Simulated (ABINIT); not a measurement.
# ABINIT run on CaF₂ (Fm-3m, 3 atoms in the cell): self-consistent single point

Method: PBE, norm-conserving pseudopotentials (PseudoDojo nc-sr-05 PBE standard) (plane waves; ABINIT).

This input was run:

```
# CaF2, PseudoDojo nc-sr-05 PBE standard
pp_dirpath "./"
pseudos "Ca.upf, F.upf"
acell 3.9106073843 3.9106073843 3.9106073843 Angstrom
rprim
         0.0000000000    0.7071067812    0.7071067812
         0.7071067812    0.0000000000    0.7071067812
         0.7071067812    0.7071067812    0.0000000000
natom 3
ntypat 2
znucl 20 9
typat 1 2 2
xcart
         0.0000000000    0.0000000000    0.0000000000
         1.3826085000    1.3826085000    1.3826085000
         4.1478255000    4.1478255000    4.1478255000
      Angstrom
ecut 1143 eV
occopt 3
tsmear 0.00036749
nband 17
kptopt 1
ngkpt 8 8 8
nshiftk 1
shiftk 0 0 0
nstep 60
tolvrs 1.0e-12
prtwf 0
prtden 0
enunit 2
```

Output, abridged:

```
 Symmetries : space group Fm -3 m (#225); Bravais cF (face-center cubic)

 -outvars: echo values of preprocessed input variables --------
            acell      7.3899769696E+00  7.3899769696E+00  7.3899769696E+00 Bohr
             ecut      4.20044789E+01 Hartree
           enunit           2
              ixc     -101130
         kptrlatt        8    0    0      0    8    0      0    0    8
          kptrlen      5.91198158E+01
            natom           3
            nband          17
            ngfft          45      45      45
             nkpt          29
            nstep          60
             nsym          48
           ntypat           2
           occopt           3
            rprim      0.0000000000E+00  7.0710678120E-01  7.0710678120E-01
                       7.0710678120E-01  0.0000000000E+00  7.0710678120E-01
                       7.0710678120E-01  7.0710678120E-01  0.0000000000E+00
          spgroup         225
           tolvrs      1.00000000E-12
           tsmear      3.67490000E-04 Hartree
            typat      1  2  2
             xred      0.0000000000E+00  0.0000000000E+00  0.0000000000E+00
                       2.5000000000E-01  2.5000000000E-01  2.5000000000E-01
                       7.5000000000E-01  7.5000000000E-01  7.5000000000E-01
            znucl       20.00000    9.00000

== DATASET  1 ==================================================================

 Real(R)+Recip(G) space primitive vectors, cartesian coordinates (Bohr,Bohr^-1):
 R(1)=  0.0000000  5.2255028  5.2255028  G(1)= -0.0956846  0.0956846  0.0956846
 R(2)=  5.2255028  0.0000000  5.2255028  G(2)=  0.0956846 -0.0956846  0.0956846
 R(3)=  5.2255028  5.2255028  0.0000000  G(3)=  0.0956846  0.0956846 -0.0956846
 Unit cell volume ucvol=  2.8537390E+02 bohr^3
 Angles (23,13,12)=  6.00000000E+01  6.00000000E+01  6.00000000E+01 degrees

 getcut: wavevector=  0.0000  0.0000  0.0000  ngfft=  45  45  45
         ecut(hartree)=     42.004   => boxcut(ratio)=   2.04078

12 -101130 2 -1 1766                          pspcod,pspxc,lmax,lloc,mmax
     nproj     2     2     2

12 -101130 2 -1 832                           pspcod,pspxc,lmax,lloc,mmax
     nproj     2     2     1

   5.30079767E+02                                ecore*ucvol(ha*bohr**3)

_setup2: Arith. and geom. avg. npw (full set) are    3711.463    3711.459

--- !BeginCycle
solver: {iscf: 7, nstep: 60, nline: 4, wfoptalg: 0, }
tolerances: {tolvrs: 1.00E-12, }
...

     iter   Etot(hartree)      deltaE(h)  residm     vres2
 ETOT  1  -88.156010280937    -8.816E+01 1.416E-01 3.894E+02
 ETOT  2  -88.175072128167    -1.906E-02 3.601E-02 4.360E+02
 ETOT  3  -88.284013898823    -1.089E-01 2.189E-02 9.582E+00
 ETOT  4  -88.285677981707    -1.664E-03 4.794E-03 1.726E-01
 ETOT  5  -88.285688768343    -1.079E-05 4.082E-03 2.246E-02
 ETOT  6  -88.285689921822    -1.153E-06 4.367E-03 7.652E-04
 ETOT  7  -88.285689940750    -1.893E-08 1.616E-03 6.808E-06
 ETOT  8  -88.285689941517    -7.673E-10 2.754E-03 3.140E-08
 ETOT  9  -88.285689941523    -6.168E-12 9.650E-04 2.359E-09
 ETOT 10  -88.285689941522     1.407E-12 1.353E-03 4.406E-11
 ETOT 11  -88.285689941521     1.251E-12 5.154E-04 7.569E-13

 At SCF step   11       vres2   =  7.57E-13 < tolvrs=  1.00E-12 =>converged.

 Cartesian components of stress tensor (hartree/bohr^3)
  sigma(1 1)=  3.66100254E-05  sigma(3 2)=  0.00000000E+00
  sigma(2 2)=  3.66100254E-05  sigma(3 1)=  0.00000000E+00
  sigma(3 3)=  3.66100254E-05  sigma(2 1)=  0.00000000E+00

 ----iterations are completed or convergence reached----

 reduced coordinates (array xred) for    3 atoms
       0.000000000000      0.000000000000      0.000000000000
       0.250000000000      0.250000000000      0.250000000000
       0.750000000000      0.750000000000      0.750000000000
 cartesian forces (eV/Angstrom) at end:
    1     -0.00000000000000     0.00000000000000    -0.00000000000000
    2      0.00000000000000    -0.00000000000000    -0.00000000000000
    3     -0.00000000000000    -0.00000000000000     0.00000000000000
 frms,max,avg= 1.2939206E-25 2.3317566E-25   0.000E+00  0.000E+00  0.000E+00 e/A
 length scales=  7.389976969567  7.389976969567  7.389976969567 bohr
              =  3.910607384300  3.910607384300  3.910607384300 angstroms
 Fermi (or HOMO) energy (hartree) =   0.22800   Average Vxc (hartree)=  -0.34942
 Eigenvalues (hartree) for nkpt=  29  k points:
 kpt#   1, nband= 17, wtk=  0.00195, kpt=  0.0000  0.0000  0.0000 (reduced coord)
  -1.29653   -0.69200   -0.66574   -0.59572   -0.59572   -0.59572   -0.03829   -0.03829
  -0.03829    0.02533    0.02533    0.02533    0.29570    0.36658    0.36658    0.43634
   0.43634
      occupation numbers for kpt#   1
   2.00000    2.00000    2.00000    2.00000    2.00000    2.00000    2.00000    2.00000
   2.00000    2.00000    2.00000    2.00000    0.00000    0.00000    0.00000    0.00000
   0.00000
 prteigrs : prtvol=0 or 1, do not print more k-points.

 Fermi (or HOMO) energy (eV) =   6.20430   Average Vxc (eV)=  -9.50814
 Eigenvalues (   eV  ) for nkpt=  29  k points:
 kpt#   1, nband= 17, wtk=  0.00195, kpt=  0.0000  0.0000  0.0000 (reduced coord)
 -35.28028  -18.83024  -18.11563  -16.21027  -16.21027  -16.21027   -1.04180   -1.04180
  -1.04180    0.68936    0.68936    0.68936    8.04633    9.97507    9.97508   11.87352
  11.87352
 prteigrs : prtvol=0 or 1, do not print more k-points.

--- !EnergyTerms
comment             : Components of total free energy in Hartree
kinetic             :  4.56978593814868E+01
hartree             :  2.28593577363566E+01
xc                  : -1.85197051646576E+01
Ewald energy        : -5.92832223884604E+01
psp_core            :  1.85749208032105E+00
local_psp           : -7.90046743065863E+01
non_local_psp       : -1.89279727998066E+00
internal            : -8.82856899415206E+01
'-kT*entropy'       :  3.76314544942325E-16
total_energy        : -8.82856899415206E+01
total_energy_eV     : -2.40237579834366E+03
band_energy         : -8.96662352203031E+00
...

-Cartesian components of stress tensor (GPa)         [Pressure= -1.0771E+00 GPa]
- sigma(1 1)=  1.07710395E+00  sigma(3 2)=  0.00000000E+00
- sigma(2 2)=  1.07710395E+00  sigma(3 1)=  0.00000000E+00
- sigma(3 3)=  1.07710395E+00  sigma(2 1)=  0.00000000E+00

 Calculation completed.
```

The run converged in 11 iterations.

The starting cell has typed, rounded lattice constants, without a prior relaxation at this level. Its lattice was rescaled by a random factor within 2.5 % of one.

Cost on one core of a shared machine: roughly 60 s.
